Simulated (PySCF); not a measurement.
Mo(NH)(F)2(Cl)2 (Cl2F2HMoN), SMILES [F][Mo]([F])([Cl])(=[NH])[Cl], multiplicity 1.

The structure is a stationary point at B3LYP-D3(BJ)/def2-SVP. The spin state was assumed, not searched. The def2 effective core potentials stand for the cores of Mo; spin–orbit coupling is left out.

Two levels are set side by side: TDA-PBE/def2-SVPD (PySCF) and TDA-CAM-B3LYP/def2-SVPD (PySCF). Vertical, same geometry. The lowest singlet is HOMO→LUMO 100 % with PBE and HOMO→LUMO 99 % with the other functional; states are paired by order. Differences are taken from unrounded values.

```csv
quantity,TDA-CAM-B3LYP,TDA-PBE,TDA-PBE minus TDA-CAM-B3LYP
lowest singlet excitation (eV),3.03,2.53,-0.50
lowest triplet excitation (TDA) (eV),2.91,2.33,-0.59
```

A lower first singlet is the usual sign of a functional without exact exchange. Differences between two approximate levels are no errors against the true value.

Rough cost on one machine, each run with all the roots and properties that it gave: TDA-CAM-B3LYP against TDA-PBE about 4 times.
